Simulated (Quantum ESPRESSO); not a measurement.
Field gradients of ScTl(SO₄)₂ from PBE PAW (JTH datasets; density from pw.x of a modified build of Quantum ESPRESSO, gradients reconstructed from it by a script), 22.5 Ha, k-mesh 5×5×3 through Γ:

```yaml
crystal:
  lattice:
    - [5.05375, 0.00000, 0.00000]
    - [-2.52688, 4.37668, 0.00000]
    - [0.00000, 0.00000, 8.74315]
  atoms:
    - { symbol: Sc, position: [0.00000, 0.00000, 0.00000] }
    - { symbol: Tl, position: [0.00000, 0.00000, 0.50000] }
    - { symbol: S, position: [0.33333, 0.66667, 0.21047] }
    - { symbol: S, position: [0.66667, 0.33333, 0.78953] }
    - { symbol: O, position: [0.09440, 0.36238, 0.15095] }
    - { symbol: O, position: [0.63762, 0.73202, 0.15095] }
    - { symbol: O, position: [0.26798, 0.90560, 0.15095] }
    - { symbol: O, position: [0.36238, 0.09440, 0.84905] }
    - { symbol: O, position: [0.73202, 0.63762, 0.84905] }
    - { symbol: O, position: [0.90560, 0.26798, 0.84905] }
    - { symbol: O, position: [0.33333, 0.66667, 0.37767] }
    - { symbol: O, position: [0.66667, 0.33333, 0.62233] }
```
Geometry: a computed entry of the Materials Project; it was not checked against measured cells. It is ScTl(SO4)2 in P321; whether this form has been observed was not checked. Stability against distortions was not tested. Forces on the atoms reach 0.34 eV/Å at this level. The run has no spin polarisation.

Vzz is the sum of three terms, each taken along its main axis: the smooth valence density, the ions (nucleus and frozen core) with the augmentation charges of all other spheres, and the all-electron minus smooth density in the atom's own sphere. The split hangs on the datasets.  Cores are frozen. Against all-electron runs on small test molecules, this scheme's |Vzz| missed by −11 % on Sc, −3 % on S, −2 to +6 % on O. Tl had no test against all-electron runs. Spin–orbit coupling is left out, a limit on Tl.

| site | smooth valence density | ions and other spheres | own sphere | Vzz (a.u.) |
|---|---|---|---|---|
| Sc (atom 1) | 0.044 | -0.046 | [?] | [?] |
| Tl (atom 2) | -0.137 | 0.139 | [?] | [?] |
| S (atoms 3, 4) | -0.086 | 0.029 | [?] | [?] |
| O1 (atoms 5, 6, 7, 8, 9, 10) | -0.501 | 0.878 | [?] | [?] |
| O2 (atoms 11, 12) | -0.464 | 0.820 | [?] | [?] |

Question: What belongs in the gaps?

Answer: 
- Sc (atom 1), own sphere: -0.233
- Sc (atom 1), Vzz (a.u.): -0.236
- Tl (atom 2), own sphere: 0.314
- Tl (atom 2), Vzz (a.u.): 0.317
- S (atoms 3, 4), own sphere: -0.257
- S (atoms 3, 4), Vzz (a.u.): -0.315
- O1 (atoms 5, 6, 7, 8, 9, 10), own sphere: 1.077
- O1 (atoms 5, 6, 7, 8, 9, 10), Vzz (a.u.): 1.454
- O2 (atoms 11, 12), own sphere: 0.968
- O2 (atoms 11, 12), Vzz (a.u.): 1.324
